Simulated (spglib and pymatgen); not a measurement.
Pr5P12Ru19 structure problem

The cell below is in an arbitrary setting: basis, origin, orientation and order of atoms are not standard.

```
CELL_PARAMETERS angstrom
    -18.86712    10.89294     0.00000
     12.57808     0.00000    -4.01651
      6.28904   -10.89294     0.00000
ATOMIC_POSITIONS crystal
  P  0.66264 0.76327 0.12835
  P  0.61284 0.76327 0.55365
  P  0.26204 0.26327 0.52345
  P  0.96634 0.76327 0.12835
  P  0.83404 0.76327 0.64255
  P  0.01344 0.26327 0.65055
  P  0.63774 0.26327 0.65055
  P  0.63774 0.26327 0.08615
  P  0.30914 0.76327 0.64255
  P  0.44144 0.76327 0.55365
  P  0.44904 0.26327 0.08615
  P  0.82644 0.26327 0.65225
  Pr 0.97107 0.26327 0.27485
  Pr 0.95364 0.76327 0.40665
  Pr 0.32184 0.76327 0.95895
  Pr 0.30440 0.26327 0.27485
  Pr 0.13774 0.76327 0.95895
  Ru 0.64574 0.76327 0.91475
  Ru 0.82244 0.26327 0.26535
  Ru 0.45304 0.26327 0.71125
  Ru 0.62974 0.76327 0.39075
  Ru 0.13774 0.76327 0.48925
  Ru 0.85214 0.76327 0.48925
  Ru 0.42334 0.76327 0.34605
  Ru 0.26164 0.76327 0.39075
  Ru 0.44354 0.26327 0.26535
  Ru 0.19254 0.26327 0.82965
  Ru 0.63774 0.26327 0.82965
  Ru 0.25884 0.26327 0.71125
  Ru 0.50584 0.76327 0.01905
  Ru 0.08294 0.26327 0.16525
  Ru 0.63774 0.26327 0.27485
  Ru 0.83194 0.26327 0.84795
  Ru 0.01664 0.26327 0.84795
  Ru 0.01384 0.76327 0.01905
  Ru 0.76964 0.76327 0.91475
```

Task: What is the symmetry of this crystal? Give space group, standard cell and sites.

Result: Hexagonal, point group -6m2, Pearson symbol hP36; the primitive cell holds 36 atoms. Sites, in one of the equivalent choices of origin:

Space group P-62m (No. 189); a = 12.5781 Å, b = 12.5781 Å, c = 4.0165 Å, α = 90.00°, β = 90.00°, γ = 120.00°

```csv
atom,site,symmetry,x,y,z
Pr,3g,m2m,0.1841,0.1841,0.5000
Pr,2c,-6..,0.3333,0.6667,0.0000
P,3f,m2m,0.0000,0.1887,0.0000
P,6k,m..,0.1714,0.4751,0.5000
P,3f,m2m,0.0000,0.6243,0.0000
Ru,3f,m2m,0.0000,0.4452,0.0000
Ru,3g,m2m,0.7144,0.7144,0.5000
Ru,6j,m..,0.1847,0.3789,0.0000
Ru,6k,m..,0.1239,0.6319,0.5000
Ru,1a,-62m,0.0000,0.0000,0.0000
```

Coordinates from mp-1205135 of the Materials Project (computed, not measured). (spglib and pymatgen; tolerance 0.01 Å.)
